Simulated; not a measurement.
# Parameter sweep on a (111) slab of AlRu (cut from a parent of space group no. 221; 10 atoms in the cell)

```
AlRu
1.0
    4.21789     0.00000     0.00000
    2.10895     3.65280     0.00000
    0.00000     0.00000    23.74880
Al Ru
5 5
Direct
  0.51733   0.84896   0.37321
  0.19364   0.51016   0.44660
  0.87402   0.17813   0.51501
  0.53047   0.87883   0.59051
  0.19806   0.53647   0.65934
  0.17776   0.53124   0.33884
  0.88289   0.19671   0.41011
  0.53695   0.84435   0.48538
  0.18454   0.55693   0.55151
  0.85927   0.19075   0.62949
```

Base run A: PBE, PAW files run with an electronic-structure code, self-consistent single point.

Its settings: kpoints.mp_grid.grid = 5 5 1; hamiltonian.xc = pbe; hamiltonian.pseudopotentials = {kind: paw} (the program's default PAW files); scf.occupations.method = gaussian; scf.occupations.width = 0.01 Ry.

The starting cell comes from a database of computed structures (which also holds hypothetical and non-ambient phases and stackings), without a prior relaxation at this level. The slab is cut from that crystal, and its faces are unrelaxed. Its atoms were displaced at random. Spin polarisation is off. The two faces of this cut differ, and no dipole correction was used. In the base run, forces exceed 1 eV/Å.

ΔF is the free energy per atom less that of run A. 

| run | kpoints.mp_grid.grid, scf.occupations.width | ΔF (meV/atom) | largest force (eV/Å) | TS (meV/atom) | k-points |
|---|---|---|---|---|---|
| A | 5 5 1, 0.01 Ry | 0.00 | 1.828 | 11.1 | 13 |
| B | 3 3 1, 0.0022 Ry | -11.8 | 1.974 | 0.5 | 5 |
| C | 3 3 1, 0.0073 Ry | -13.6 | 1.960 | 3.3 | 5 |
| D | 3 3 1, 0.022 Ry | -26.5 | 1.959 | 31.3 | 5 |
| E | 4 4 1, 0.0022 Ry | 5.4 | 1.888 | 0.9 | 10 |
| F | 4 4 1, 0.0073 Ry | 2.2 | 1.889 | 6.2 | 10 |
| G | 4 4 1, 0.022 Ry | -21.6 | 1.845 | 51.0 | 10 |
| H | 5 5 1, 0.0022 Ry | 5.6 | 1.870 | 0.8 | 13 |
| I | 5 5 1, 0.0073 Ry | 2.6 | 1.838 | 6.0 | 13 |
| J | 5 5 1, 0.022 Ry | -20.0 | 1.846 | 48.2 | 13 |
| K | 6 6 1, 0.0022 Ry | 4.4 | 1.785 | 0.7 | 20 |
| L | 6 6 1, 0.0073 Ry | 1.35 | 1.810 | 6.4 | 20 |
| M | 6 6 1, 0.022 Ry | -21.5 | 1.868 | 47.7 | 20 |

Run G against A: The free energy drops by 21.6 meV/atom and the largest force goes from 1.828 to 1.845 eV/Å.

Run K against A: The free energy rises by 4.4 meV/atom and the largest force goes from 1.828 to 1.785 eV/Å.

Run F against A: The free energy rises by 2.2 meV/atom and the largest force goes from 1.828 to 1.889 eV/Å.

Keys are those of the program.
